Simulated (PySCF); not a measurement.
Gas-phase reaction: 3 Se(CH3)2 + 4 CH3 → 3 H2Se + 2 CH3C(CH3)2CH3

Energies from PySCF, thermal terms from the rigid-rotor harmonic-oscillator model, ideal gas at 1 bar. † marks an energy on the PBE0/def2-TZVP geometry and frequencies; other levels use their own. 6-31G* has spherical d functions here. Open shells (unrestricted): CH3 (multiplicity 2); the rest are closed-shell singlets. B3LYP is the form with VWN-RPA correlation. Se: all electrons, no relativistic terms. The harmonic model lacks anharmonicity and excited electronic states, which grow with temperature; levels with a mode under 35 cm⁻¹ are left out. Internal rotation in Se(CH3)2, CH3C(CH3)2CH3 is treated as a harmonic vibration of one conformer, which makes the entropy rough.

ΔH° and ΔS° at 298 K: B3LYP/def2-TZVP† -751 kJ, -410 J/K; HF/6-31G* -577 kJ, -427 J/K; PBE0/def2-SVP† -875 kJ, -410 J/K; PBE0/def2-TZVP -799 kJ, -410 J/K; r2SCAN/def2-TZVP† -755 kJ, -410 J/K; LDA/def2-TZVP† -1035 kJ, -410 J/K.

**Question.** With the heat capacities included, give log10 K (1 bar) at 1000, 1200, 1400, 1800, 2500 K from B3LYP/def2-TZVP†, HF/6-31G*, PBE0/def2-SVP†, PBE0/def2-TZVP, r2SCAN/def2-TZVP†, LDA/def2-TZVP†.

**Answer.** 
| T (K) | B3LYP/def2-TZVP† | HF/6-31G* | PBE0/def2-SVP† | PBE0/def2-TZVP | r2SCAN/def2-TZVP† | LDA/def2-TZVP† |
|---|---|---|---|---|---|---|
| 1000 | 17.2 | 7.0 | 23.7 | 19.7 | 17.5 | 32.1 |
| 1200 | 10.7 | 1.9 | 16.1 | 12.8 | 10.9 | 23.0 |
| 1400 | 6.0 | -1.7 | 10.7 | 7.8 | 6.2 | 16.6 |
| 1800 | -0.1 | -6.4 | 3.5 | 1.3 | 0.1 | 8.2 |
| 2500 | -5.9 | -10.9 | -3.3 | -4.9 | -5.8 | 0.0 |
